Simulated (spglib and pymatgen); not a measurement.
Consider the following.

```
H2Pb4SO8
1.0
    6.48021     0.00000     0.00000
    0.24492     7.59339     0.00000
    2.00792     2.56314    10.02870
H Pb S O
4 8 2 16
Direct
  0.53800   0.16560   0.70030
  0.46200   0.83440   0.29970
  0.84880   0.25670   0.67740
  0.15120   0.74330   0.32260
  0.77270   0.38210   0.97470
  0.22730   0.61790   0.02530
  0.75890   0.88200   0.99470
  0.24110   0.11800   0.00530
  0.21690   0.48090   0.67960
  0.78310   0.51910   0.32040
  0.17930   0.00450   0.68050
  0.82070   0.99550   0.31950
  0.70200   0.76250   0.67430
  0.29800   0.23750   0.32570
  0.59950   0.79490   0.25960
  0.40050   0.20510   0.74040
  0.86230   0.58710   0.09330
  0.13770   0.41290   0.90670
  0.95230   0.24040   0.73590
  0.04770   0.75960   0.26410
  0.11540   0.89800   0.91240
  0.88460   0.10200   0.08760
  0.86460   0.69900   0.76160
  0.13540   0.30100   0.23840
  0.48750   0.70530   0.75690
  0.51250   0.29470   0.24310
  0.74330   0.67880   0.55930
  0.25670   0.32120   0.44070
  0.71600   0.96550   0.62820
  0.28400   0.03450   0.37180
```

What is the symmetry of this crystal? Give space group, standard cell and sites.

Triclinic, point group -1, Pearson symbol aP30; the primitive cell holds 30 atoms. Sites, in one of the equivalent choices of origin:

Space group P-1 (No. 2); a = 6.480 Å, b = 7.597 Å, c = 10.544 Å, α = 75.58°, β = 79.02°, γ = 88.15°

```tsv
atom	site	symmetry	x	y	z
H	2i	1	0.5380	0.1656	0.7003
H	2i	1	0.1512	0.7433	0.3226
Pb	2i	1	0.2273	0.6179	0.0253
Pb	2i	1	0.2411	0.1180	0.0053
Pb	2i	1	0.2169	0.4809	0.6796
Pb	2i	1	0.1793	0.0045	0.6805
S	2i	1	0.2980	0.2375	0.3257
O	2i	1	0.4005	0.2051	0.7404
O	2i	1	0.1377	0.4129	0.9067
O	2i	1	0.0477	0.7596	0.2641
O	2i	1	0.8846	0.1020	0.0876
O	2i	1	0.1354	0.3010	0.2384
O	2i	1	0.5125	0.2947	0.2431
O	2i	1	0.2567	0.3212	0.4407
O	2i	1	0.2840	0.0345	0.3718
```

The structure is the DFT-relaxed one (GGA, GGA+U or r2SCAN) of Materials Project entry mp-697676. Analysis: spglib and pymatgen, 0.01 Å.
